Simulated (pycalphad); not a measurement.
All values are pycalphad results on the COST 507 light-alloy database (1999) (1 atm), not direct measurements. The database dates from 1999; later assessments differ in places, in temperatures and in the compounds included.

### Question
How does the equilibrium phase assembly of Zr-1.116Sn (wt.%) change on cooling from 2000 K to 500 K?

### Answer
| T (K) | phases above | phases below |
|---|---|---|
| 1161.4 | BCC_A2 | BCC_A2 + HCP_A3 |
| 1149.2 | BCC_A2 + HCP_A3 | HCP_A3 |
| 915.1 | HCP_A3 | HCP_A3 + SNZR4 |
Changes were sought between steps of 50 K, so a narrower field can be missed. At the top of the range, 2000 K, the alloy is not yet fully liquid: it holds BCC_A2.

Database names, with the compositions (at.%) that they take in these runs: SNZR4: Zr 80 Sn 20. BCC_A2 is bcc; HCP_A3 is hcp.
